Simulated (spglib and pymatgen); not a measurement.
The cell below is in an arbitrary setting: basis, origin, orientation and order of atoms are not standard.

```xyz
16
Lattice="-5.2170 -5.0788 -7.3712 -7.1643 -9.4091 4.2721 2.1686 10.2713 -8.6118" Properties=species:S:1:pos:R:3 pbc="T T T"
Pr    -0.6959     0.7600    -2.2238
Pr    -8.2880    -8.4121    -2.1336
Pr    -4.5952    -0.7370    -2.7539
Pr    -5.6197    -5.1610    -1.9409
Pr    -6.7162    -2.8018    -5.7506
Pr   -10.4089   -10.4768    -5.1303
Tl    -7.6582    -5.7793    -7.3535
Tl    -3.8745    -3.7005    -4.1824
Tl    -6.0295    -1.4194   -11.5103
Tl   -10.1274    -7.6932    -7.4285
Tl    -3.3346     2.2109    -8.6375
Tl    -6.4010    -0.9244    -8.4472
Tl    -8.6516    -3.1154   -11.6271
Tl    -5.4899     1.7590   -14.0822
Tl    -3.8742    -0.9675    -6.0656
Tl    -7.8768    -5.5022    -4.2485
```

**Question.** Determine the space group and list the independent atoms.

**Answer.** Orthorhombic, point group mmm, Pearson symbol oS32; the primitive cell holds 16 atoms. Sites, in one of the equivalent choices of origin:

Space group Cmcm (No. 63); a = 10.361 Å, b = 8.414 Å, c = 10.657 Å, α = β = γ = 90.00°

```tsv
atom	site	symmetry	x	y	z
Pr	4c	m2m	0.0000	0.6289	0.2500
Pr	8e	2..	0.2033	0.0000	0.0000
Tl	4c	m2m	0.0000	0.0096	0.2500
Tl	8f	m..	0.0000	0.3070	0.0454
Tl	8g	..m	0.2157	0.2910	0.2500
```

Structure: Materials Project mp-1189377, relaxed with DFT. Worked out with spglib and pymatgen to 0.01 Å.
